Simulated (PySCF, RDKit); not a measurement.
Constitutional and geometric isomers with formula C2H5NO. Gas-phase values, no solvent. One relaxed conformer stands for each flexible species; it need not be the lowest. Strings in code marks are SMILES.

Quantity: electronic energy of isomers of C2H5NO relative to `CC(N)=O`, in kcal/mol. Force-field values (RDKit) are differences of steric energies, which aren't made for comparing isomers with other bonds.

Level 1: B3LYP-D3(BJ)/def2-TZVP (PySCF)
Level 2: PBE-D3(BJ)/def2-TZVP // B3LYP-D3(BJ)/def2-TZVP (PySCF)
Level 3: B3LYP/6-31G* // B3LYP-D3(BJ)/def2-TZVP (PySCF)
Level 4: UFF, relaxed from the DFT geometry (RDKit)

| species | level 1 | level 2 | level 3 | level 4 |
|---|---|---|---|---|
| `CNC=O` (C–N–C–O torsion 0°) | 9.80 | 9.61 | 7.28 | -0.36 |
| `[H]/N=C/CO` (N–C–C–O torsion 0°, C–C–O–H torsion 0°) | 31.1 | 31.5 | 32.9 | 0.17 |
| `[H]/N=C(/C)O` (N–C–O–H torsion 0°) | 15.6 | 15.4 | 16.7 | 0.58 |
